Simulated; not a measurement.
## TiPbS3 (built on the sites of a database entry of ZrPbO3): a soft mode frozen in

Aim: this structure of TiPbS3 (built on the sites of a database entry of ZrPbO3) is to be tested for unstable modes, and one is followed downhill.

Calculated with an electronic-structure code; DFT PBEsol, scalar-relativistic, plane waves, norm-conserving pseudopotentials.

The structure was built from a prototype and need not be the compound's stable phase.

## 1. The starting structure

It takes space group Amm2 (No. 38, orthorhombic). The conventional cell has a = 4.686 Å, b = 6.641 Å, c = 7.060 Å, α = 90.00°, β = 90.00°, γ = 90.00°. Nearest to Ti lie 6 S at 2.24 to 2.64 Å. Nearest to Pb lie 5 S at 2.71 to 3.02 Å. S has 2 Ti at 2.24 to 2.64 Å and 2 Pb at 3.02 Å nearest. Nearest to S lie 2 Ti at 2.39 Å and 1 Pb at 2.71 Å. Farther neighbours and most contacts between anions are not listed.

## 2. Response at finite wavevector

The cell comes from relaxations at this level that are not shown. The mesh has a single point along some directions, so zone-edge points there are not solved. Linear response on a 2×1×1 q mesh gives force constants as far as a supercell of that size would.

The input, input.yaml:

```yaml
crystal:
  lattice:
    - [4.6856399981, 0.0, 0.0]
    - [0.0, 3.3204805526, 3.5297988225]
    - [0.0, -3.3204805526, 3.5297988225]
  atoms:
    - { symbol: Ti, position: [0.5, 0.4993326059, 0.4993326059] }
    - { symbol: Pb, position: [0.0, -0.0520667735, -0.0520667735] }
    - { symbol: S, position: [0.5, 0.5591020459, 0.0366171078] }
    - { symbol: S, position: [0.5, 0.0366171078, 0.5591020459] }
    - { symbol: S, position: [0.0, 0.5640150139, 0.5640150139] }
kpoints:
  mp_grid: { grid: [8, 6, 6] }
hamiltonian:
  xc: pbesol
  pseudopotentials: { kind: nc }
scf:
  occupations: { method: gaussian, width: 0.01 }
output:
  eigenvalues: true
phonons:
  method: dfpt
  qmesh: [2, 1, 1]
  temperatures: { t_max: 1000, t_step: 50 }
  qpath:
    path:
      - [[0.0, 0.0, 0.0], [0.0, 0.5, 0.5], [0.0, 0.52877104, 0.47122896]]
      - [[0.0, 0.47122896, -0.47122896], [0.0, 0.0, 0.0], [0.5, 0.0, 0.0], [0.5, 0.47122896, -0.47122896]]
      - [[0.5, 0.52877104, 0.47122896], [0.5, 0.5, 0.5], [0.0, 0.5, 0.5]]
      - [[0.0, 0.0, 0.0], [0.0, 0.5, 0.0], [0.5, 0.5, 0.0], [0.5, 0.0, 0.0], [0.5, 0.5, 0.5]]
    npoints: 10
```

Started as:

```
$ dft run input.yaml --threads 8 --pin off --max-ram 14336MiB --backend cpu --events-out ev --progress --plain --runs-dir out
```

Numbers of over 12 decimals in the logs are rounded to 6 here.

What it wrote:

```text
Warning: phonons: the dynamical matrix that this run interpolates holds no multipole term above the dipole-dipole one, and a site of this crystal is no centre of inversion, so its interpolated transverse optical and acoustic branches and sound speeds can stay off near Gamma, and the density of states and the thermodynamics with them. What a run solves at a wave vector of phonons.qpoints, Gamma apart, where the deck admits one, is free of this, and under fd what a larger phonons.supercell samples
Engine: dft, aarch64-unknown-linux-gnu
Pseudopotentials: kind: nc
Pseudopotential: Ti, nc, valence charge 12, recommended cutoff 1142.878222 eV (normal), Ti.nc.paw (PseudoDojo's, or run here from an input of PseudoDojo's: the run reads no file of this project's for it)
Pseudopotential: Pb, nc, valence charge 14, recommended cutoff 850 eV (normal), Pb.nc.paw (PseudoDojo's, or run here from an input of PseudoDojo's: the run reads no file of this project's for it)
Pseudopotential: S, nc, valence charge 6, recommended cutoff 707.496042 eV (normal), S.nc.paw (PseudoDojo's, or run here from an input of PseudoDojo's: the run reads no file of this project's for it)
Functional definition: PBEsol
  exchange = pbesol_x
  correlation = pbesol_c
Crystal: 5 atoms, lattice volume = 109.837 Å³
Basis set: ecut = 1142.878222 eV, 9633 PW (Γ), exchange–correlation on 108×108×108 points (8 copies of the dense FFT grid, shifted against one another)
Bands: 27, of which v1, the nominal top of the filled ones, is band 22 counted from 1 (21 counted from 0)
Symmetry: 4 space group operations
k-points: 65 of 288 (time reversal used)
Non-local potential: Ti, projectors of the file, l = 0: 2, l = 1: 2, l = 2: 2
Non-local potential: Pb, projectors of the file, l = 0: 3, l = 1: 2, l = 2: 2, l = 3: 1
Non-local potential: S, projectors of the file, l = 0: 2, l = 1: 2, l = 2: 2
Initial density: superposition of atomic densities (chi_scale 0.1, normalization cell, long waves kept (reshape's long-wave potential 0.00 eV rms))
Initial wavefunctions: pseudopotential atomic-orbital guess
Functional: x = pbesol(κ = 0.804, μ = 0.123457), c = pbesol(β = 0.046)
SCF iter   1: F=—  HF=-4419.316719 eV  |F-HF|=—  |Δ(HF+E_count)|=         —  Δρ=1.08e-1  dr2=3.02e1  ethr=3.10e-3  ⟨swp⟩=8.8  Hψ=9158  notcnv=0
preconditioner: auto → Resta (q_TF=auto, 2.342 Å⁻¹)  ε∞=7.0  [insulator: Δε(μ)=0.013 eV  Ē_g=8.655 eV  σ=0.010 eV  W_gap=0.64  n_scr=26 (ndim 8)  ℏωp=21.3 eV  f_vac=0.000  D(μ)=6.98/eV (n_scr^D=80)  ε∞_Penn≈7.0]
SCF iter   2: F=—  HF=-4419.757334 eV  |F-HF|=—  |Δ(HF+E_count)|=   4.41e-1  Δρ=9.61e-2  dr2=1.43e1  ethr=3.10e-3  ⟨swp⟩=5.2  Hψ=5038  notcnv=0  defer=58
SCF iter   3: F=—  HF=-4416.759507 eV  |F-HF|=—  |Δ(HF+E_count)|=    3.00e0  Δρ=4.39e-2  dr2=2.93e0  ethr=3.10e-3  ⟨swp⟩=4.1  Hψ=4420  notcnv=0  defer=65
SCF iter   4: F=—  HF=-4417.361134 eV  |F-HF|=—  |Δ(HF+E_count)|=   6.02e-1  Δρ=9.54e-2  dr2=1.80e1  ethr=3.10e-3  ⟨swp⟩=4.0  Hψ=5536  notcnv=0  defer=65  recentre
SCF iter   5: F=—  HF=-4416.113735 eV  |F-HF|=—  |Δ(HF+E_count)|=    1.25e0  Δρ=1.32e-2  dr2=3.04e-1  ethr=3.10e-3  ⟨swp⟩=4.3  Hψ=5218  notcnv=0  defer=65
SCF iter   6: F=—  HF=-4416.089441 eV  |F-HF|=—  |Δ(HF+E_count)|=   2.43e-2  Δρ=8.54e-3  dr2=1.38e-1  ethr=6.92e-4  ⟨swp⟩=2.4  Hψ=2319  notcnv=0  defer=58
SCF iter   7: F=—  HF=-4416.072893 eV  |F-HF|=—  |Δ(HF+E_count)|=   1.65e-2  Δρ=3.41e-3  dr2=2.16e-2  ethr=3.13e-4  ⟨swp⟩=2.6  Hψ=2176  notcnv=0  defer=64
SCF iter   8: F=—  HF=-4416.070575 eV  |F-HF|=—  |Δ(HF+E_count)|=   2.32e-3  Δρ=1.07e-3  dr2=2.32e-3  ethr=4.92e-5  ⟨swp⟩=3.2  Hψ=2626  notcnv=0  defer=64
SCF iter   9: F=—  HF=-4416.070426 eV  |F-HF|=—  |Δ(HF+E_count)|=   1.49e-4  Δρ=4.70e-4  dr2=4.48e-4  ethr=5.27e-6  ⟨swp⟩=1.7  Hψ=2184  notcnv=0  defer=64
SCF iter  10: F=—  HF=-4416.070387 eV  |F-HF|=—  |Δ(HF+E_count)|=   3.86e-5  Δρ=1.80e-4  dr2=6.10e-5  ethr=1.02e-6  ⟨swp⟩=1.6  Hψ=1907  notcnv=0  defer=64
[...]
SCF 1 converged in 16 iterations: F = -4416.070591 eV  dr2 = 2.42e-12
Initial density: read from a saved state, or passed on in memory by an earlier SCF of this step, an earlier step, the calling program or the single point that the run made first
[...]
eigensolver tolerance schedule: the retry pair's looser diagonalisation over-reported the residual by 148910.25 of it (diagonalisation noise at an unbounded share of the residual, at the tolerance the schedule requests for it); recorded, not acted on — ethr = c·dr2/N_el stays at c = 1.0e-1
preconditioner: auto → Resta (q_TF=auto, 2.342 Å⁻¹)  ε∞=5.3  [insulator: Δε(μ)=0.196 eV  Ē_g=10.245 eV  σ=0.010 eV  W_gap=1.00  n_scr=26 (ndim 8)  ℏωp=21.3 eV  f_vac=0.003  D(μ)=0.00/eV (n_scr^D=0)  ε∞_Penn≈5.3]
[...]
SCF iter   9: F=—  HF=-4416.070591 eV  |F-HF|=—  |Δ(HF+E_count)|=  2.73e-12  Δρ=1.91e-7  dr2=1.16e-11  ethr=1.00e-12  ⟨swp⟩=1.0  Hψ=1755  notcnv=0
SCF iter  10: F=-4416.070591 eV  HF=-4416.070591 eV  |F-HF|=9.09e-13  |Δ(HF+E_count)|=  3.64e-12  Δρ=1.51e-8  dr2=8.84e-14  ethr=1.00e-12  ⟨swp⟩=3.0  Hψ=4265  notcnv=0
SCF 2 converged in 10 iterations: F = -4416.070591 eV  dr2 = 8.84e-14
k-points: 148 of 288 (irreducible under 1 space group operation, time reversal used)
iter 1 solved again at ethr=1.37e-6 eV; its pass at ethr=3.10e-3 eV (dr2=6.02e-4 eV) is discarded
SCF iter   1: F=—  HF=-4416.070375 eV  |F-HF|=—  |Δ(HF+E_count)|=         —  Δρ=1.30e-6  dr2=8.87e-10  ethr=1.37e-6  ⟨swp⟩=3.2  Hψ=27690  notcnv=0  defer=442
eigensolver tolerance schedule: the retry pair's looser diagonalisation over-reported the residual by 678788.44 of it (diagonalisation noise at an unbounded share of the residual, at the tolerance the schedule requests for it); recorded, not acted on — ethr = c·dr2/N_el stays at c = 1.0e-1
preconditioner: auto → Resta (q_TF=auto, 2.342 Å⁻¹)  ε∞=5.3  [insulator: Δε(μ)=0.196 eV  Ē_g=10.246 eV  n_scr=26 (ndim 8)  ℏωp=21.3 eV  f_vac=0.003  ε∞_Penn≈5.3]
SCF iter   2: F=—  HF=-4416.070591 eV  |F-HF|=—  |Δ(HF+E_count)|=   2.16e-4  Δρ=6.84e-7  dr2=4.62e-10  ethr=2.02e-12  ⟨swp⟩=5.2  Hψ=14330  notcnv=0  defer=377
SCF iter   3: F=-4416.070591 eV  HF=-4416.070591 eV  |F-HF|=2.36e-11  |Δ(HF+E_count)|=  5.46e-11  Δρ=4.28e-7  dr2=7.14e-11  ethr=1.00e-12  ⟨swp⟩=9.9  Hψ=19554  notcnv=0
SCF 3 converged in 3 iterations: F = -4416.070591 eV  dr2 = 7.14e-11
NSCF: frozen V_eff on 7 k-points
[...]
SCF iter   2: F=—  HF=-4416.053599 eV  |F-HF|=—  |Δ(HF+E_count)|=   3.00e-6  Δρ=6.53e-5  dr2=7.12e-7  ethr=5.31e-9
SCF iter   3: F=—  HF=-4416.053600 eV  |F-HF|=—  |Δ(HF+E_count)|=   1.26e-6  Δρ=8.16e-6  dr2=1.12e-7  ethr=1.62e-9
SCF iter   4: F=-4416.053600 eV  HF=-4416.053600 eV  |F-HF|=1.55e-8  |Δ(HF+E_count)|=   9.50e-9  Δρ=4.17e-6  dr2=2.30e-8  ethr=2.55e-10
SCF 1 converged in 4 iterations: F = -4416.053600 eV  dr2 = 2.30e-8
DFPT response loops at Γ: preconditioner auto → Resta (q_TF=auto, 2.342 Å⁻¹)  ε∞=13.3 (no band partly filled); β = 1.00, the filter's whole step (`scf.mixing.beta` (0.50) is not read by the response loops at its default; to damp them type it under 1.00, their step now; it binds the ground state too); Broyden in place of MSR1
NSCF: frozen V_eff on 65 k-points
NSCF: frozen V_eff on 100 k-points
DFPT response loops at q = (0, 0, 0) (fractional): preconditioner auto → Resta (q_TF=auto, 2.342 Å⁻¹)  ε∞=17.5 (no band partly filled); β = 1.00, the filter's whole step (`scf.mixing.beta` (0.50) is not read by the response loops at its default; to damp them type it under 1.00, their step now; it binds the ground state too); Broyden in place of MSR1
NSCF: frozen V_eff on 200 k-points
DFPT response loops at q = (-0.5, 0, 0) (fractional): mixed as the last ones told, above
SCF converged after 16 iterations
Free energy (F): -4416.070591 eV
Harris-Foulkes:  -4416.070591 eV  (|F-HF|=9.09e-13)
Internal energy: -4416.070591 eV  (E = F + TS)
E sigma→0 (E₀):  -4416.070591 eV
Fermi energy:    8.234247 eV
--- Per-component energies (eV) ---
  E_band       = -268.022107
  E_kinetic    = 1888.500404
  E_local      = -3174.140281  (includes V_loc(G=0)·N_el)
  E_nonlocal   = -138.012647
  E_hartree    = 986.987900
  E_xc         = -1018.398500
  E_vxc        = -818.345401  (∫ρ·V_xc dr)
  E_ewald      = -2961.007466
  E_smearing   = -0.000000  (= −TS)
  E_closure    = 0.000000  (closes the sum)
  Σ components = -4416.070591   (vs F -4416.070591, Δ=0.00e0)
--- Band table (eV; the first three rows and the last of 65) ---
  k-point 0: bands = [... 18 lower, 6.4883, 6.5741, 6.7594, 7.2046, 8.3322, 8.9298, 8.9585, 9.9226, ... 1 higher]
  k-point 1: bands = [... 18 lower, 6.2854, 6.5030, 6.7157, 7.0942, 8.4959, 8.9372, 9.1401, 9.9130, ... 1 higher]
  k-point 2: bands = [... 18 lower, 6.0214, 6.5393, 6.5900, 7.0950, 8.6360, 9.3195, 9.5492, 9.7504, ... 1 higher]
  k-point 64: bands = [... 18 lower, 4.7126, 7.8921, 8.0916, 8.1363, 9.2057, 9.2727, 9.4604, 12.3209, ... 1 higher]
--- Phonons (Γ-DFPT): 12 representative perturbations + reference (Σ response iterations 29) ---
  ASR residual: 1.060e-4 → 0.000e0 eV/Å²; symmetrization residual: 1.348e-5 eV/Å²
  ASR residual per site (eV/Å²): 1.06e-4 2.19e-5 1.65e-5 1.65e-5 5.19e-5
  Γ frequencies (cm⁻¹): -60.61 0.00 0.00 0.00 9.62 26.20 79.32 108.31 116.25 117.22 172.03 206.69 327.60 336.26 381.33
  Unit cell's response to a homogeneous field: 3 representative field directions (Σ response iterations 15)
  ε∞ (high-frequency dielectric tensor):
       15.558807    -0.000000     0.000000
       -0.000000    17.569151     0.000000
        0.000000     0.000000    11.972638
  ε⁰ (static dielectric tensor): not given — the deck does not say what the cell's rigid motions are, and on a molecule in a box or a wire the rigid rotations would enter the sum over the modes at Γ. For a crystal or a slab, whose only rigid motions are the translations, set phonons.rigid_motions: translations.
  Born effective charges Z* (e; rows j = field, columns β = displacement):
    site 0:
         7.47554   -0.00000    0.00000
        -0.00000    9.01722   -0.00000
         0.00000   -0.00000    5.50153
    site 1:
         4.19805   -0.00000   -0.00000
        -0.00000    4.21653    0.00000
         0.00000   -0.00000    2.77980
    site 2:
        -2.56219    0.00000   -0.00000
         0.00000   -5.66371    2.13309
        -0.00000    1.92566   -2.82148
    site 3:
        -2.56219    0.00000   -0.00000
         0.00000   -5.66371   -2.13309
        -0.00000   -1.92566   -2.82148
    site 4:
        -6.54921    0.00000    0.00000
         0.00000   -1.90633   -0.00000
         0.00000   -0.00000   -2.63838
  Z* charge neutrality: 1.242e-3 e pre-enforcement
  solved inside a basis spanned on the 8×6×6 k-mesh, on 10×10×10 k-points, its susceptibility summed on 12×12×12: ε∞ is read to err by 6.1e-2, Z* by 3.3e-2 e; Z* is corrected for what the basis lacks
  optical modes at Γ without the LO–TO term, one row a degenerate level:
      ω (cm⁻¹)  modes    IR ((D/Å)²/amu)
        -60.61      1            36.0899
          9.62      1             3.7563
         26.20      1             0.4481
         79.32      1             0.0075
        108.31      1             5.3173
        116.25      1            30.1542
        117.22      1             0.0000
        172.03      1             0.1605
        206.69      1            15.6126
        327.60      1            54.6445
        336.26      1            35.3003
        381.33      1            21.4712
  optical modes at Γ + LO–TO along q̂ = [1.0000, 0.0000, 0.0000]:
      ω (cm⁻¹)  modes    IR ((D/Å)²/amu)
        -60.61      1            36.0899
         26.20      1             0.4481
         33.90      1             0.1801
         79.32      1             0.0075
        108.31      1             5.3173
        117.22      1             0.0000
        172.03      1             0.1605
        197.57      1            11.6270
        206.69      1            15.6126
        327.60      1            54.6445
[...]
optical modes at Γ + LO–TO along q̂ = [0.0000, 1.0000, 0.0000]:
      ω (cm⁻¹)  modes    IR ((D/Å)²/amu)
[...]
optical modes at Γ + LO–TO along q̂ = [0.0000, 0.0000, 1.0000]:
      ω (cm⁻¹)  modes    IR ((D/Å)²/amu)
        -60.61      1            36.0899
          9.62      1             3.7563
         26.20      1             0.4481
         79.36      1             0.0019
        108.31      1             5.3173
        116.25      1            30.1542
        117.22      1             0.0000
        172.27      1             0.0152
        246.52      1             7.4416
        327.60      1            54.6445
        336.26      1            35.3003
        433.23      1            29.7929
--- Phonons (arbitrary-q DFPT): 2 irreducible q on the 2×1×1 mesh ---
  q = [0.0000, 0.0000, 0.0000] (star 1, of the zone-centre solve; hermiticity 2.60e-6, symmetrization 5.86e-15): -60.61 -0.00 -0.00 0.00 9.62 26.20 79.32 108.31 116.25 117.22 172.03 206.69 327.60 336.26 381.33
  q = [-0.5000, 0.0000, 0.0000] (star 1, 12 solved perturbations in 885 linear systems a pass and spin channel, the states on 100 of 288 k-point pairs; hermiticity 2.45e-7, symmetrization 1.33e-13, the responses' own estimated error 7.6e-5 eV/Å²): -25.69 42.93 45.76 54.73 70.93 76.25 98.57 132.01 164.73 177.07 221.56 274.37 327.42 373.39 384.97
  sum rule: each row above includes the acoustic sum rule's correction from the zone centre's row sums; it moved no ω² by more than (0.78 cm⁻¹)²
  mesh force constants: q→R imaginary residual 0.00e0; ASR residual 1.060e-4 → 0.000e0 eV/Å²; symmetrization residual 1.243e-14 eV/Å²
  interpolated dispersion: 115 rows × 15 modes
  density of states and harmonic sums: on the 14×13×13 q-mesh, interpolated from the force constants of a 2×1×1 supercell (with the dipole–dipole term)
  largest difference from the sums on the solved wave vectors: F 1.38e-1 eV, S 1.69e-4 and C_V 4.27e-5 eV/K
  zero-point energy: 0.138398 eV/cell   skipped modes (ω ≤ 0): 1124, of them read as no rigid motion or as one in doubt: 1121 (2.870e0 modes/cell left out, lowest -181.38 cm⁻¹)   left out of the sums: 1.91e-1 of the cell's modes: C_V's classical limit lies that fraction below 3 k_B per atom; for a crystal, a wire or a layer, F and S can be off by more, and a phonons.interpolated_qmesh denser along its periods is the remedy for the sampling
```

Run time: 8.3 min. Hardware: 8 threads of Arm Neoverse V2, shared host; peak memory 8.3 GiB; 58 min of CPU time.

This step gave:

```yaml
gap_on_the_k_mesh: 0.1958 eV
volume_per_atom: 21.97 Å³
sum_rule_residual_before_enforcement: 1.06e-4 eV/Å²
point_group: mm2
highest_optical_mode_at_the_zone_centre_no_lo_to_term: 381.3 cm⁻¹
lowest_optical_zone_centre_mode: -60.61 cm⁻¹
lowest_mode_on_the_q_mesh_acoustic_modes_at_gamma_apart: -60.61 cm⁻¹
highest_frequency_at_a_solved_wavevector_no_lo_to_term_at_gamma: 385.0 cm⁻¹
```

Frequencies (cm⁻¹) solved at each irreducible wavevector; negative means imaginary. Frequencies by wavevector, by row:

```csv
q in reciprocal lattice units,star,mode 1,mode 2,mode 3,mode 4,mode 13,mode 14,mode 15
0 0 0,1,-60.6,0,0,0,327.6,336.3,381.3
-0.5 0 0,1,-25.7,42.9,45.8,54.7,327.4,373.4,385
```

Symmetry leaves 2 wavevectors to solve. The lowest mode among them, the acoustic zeros apart, lies at Γ and is imaginary, 60.6i cm⁻¹, so the energy falls along it.

## 3. The mode frozen in, largest atomic shift 0 Å

The mode followed lies at Γ with frequency 60.6i cm⁻¹, the softest among the wavevectors solved. At small amplitude the distorted cell has space group no. 6 by a symmetry search on the positions. The undistorted cell that holds it gives the zero of energy on the same k mesh.

input.yaml, the sections that differ from step 2:

```yaml
crystal:
  lattice:
    - [4.6856399981, 0.0, 0.0]
    - [0.0, 3.3204805526, 3.5297988225]
    - [0.0, -3.3204805526, 3.5297988225]
  atoms:
    - { symbol: Ti, position: [0.5, 0.4993326059, 0.4993326059] }
    - { symbol: Pb, position: [0.0, 0.9479332265, 0.9479332265] }
    - { symbol: S, position: [0.5, 0.5591020459, 0.0366171078] }
    - { symbol: S, position: [0.5, 0.0366171078, 0.5591020459] }
    - { symbol: S, position: [0.0, 0.5640150139, 0.5640150139] }
output:
  forces: true
  stress: true
  eigenvalues: true
# kpoints, hamiltonian, scf: as in step 2
# phonons: removed
```

What it wrote:

```text
[...]
Crystal: 5 atoms, lattice volume = 109.837 Å³
Basis set: ecut = 1142.878222 eV, 9633 PW (Γ), exchange–correlation on 108×108×108 points (8 copies of the dense FFT grid, shifted against one another)
Bands: 27, of which v1, the nominal top of the filled ones, is band 22 counted from 1 (21 counted from 0)
Symmetry: 4 space group operations
[...]
k-point 0: bands = [... 18 lower, 6.4883, 6.5741, 6.7594, 7.2046, 8.3321, 8.9298, 8.9584, 9.9226, ... 1 higher]
  k-point 1: bands = [... 18 lower, 6.2854, 6.5030, 6.7157, 7.0942, 8.4959, 8.9372, 9.1400, 9.9130, ... 1 higher]
  k-point 2: bands = [... 18 lower, 6.0214, 6.5393, 6.5900, 7.0950, 8.6360, 9.3195, 9.5492, 9.7504, ... 1 higher]
  k-point 64: bands = [... 18 lower, 4.7126, 7.8921, 8.0916, 8.1363, 9.2056, 9.2726, 9.4603, 12.3209, ... 1 higher]
[key lines of the parts left out:]
SCF converged after 13 iterations
Free energy (F): -4416.070591 eV
Fermi energy:    8.234237 eV
P = ⅓ Tr σ = 0.0017 GPa (0.017 kbar)
```

Run time: 15 s. Hardware: 8 threads; peak memory 1.1 GiB; 100 s of CPU time.

Numbers from this step:

```
pressure                         : 0.001691 GPa
energy from the undistorted cell : 0 meV/atom
```

The run ends at a pressure of 0.00 GPa, with forces up to 3.9e-4 eV/Å.

(Part 1 of 3 ends here.)

[Logs are printed without paths, hosts, clocks, repeated set-up lines and the standing remarks that a program may print on its own settings, such as how far it seeks lower states.]

[Hosts, paths, dates, database ids (printed as entryN), source tags and the programs' standing remarks are cut or masked in the printed files.]
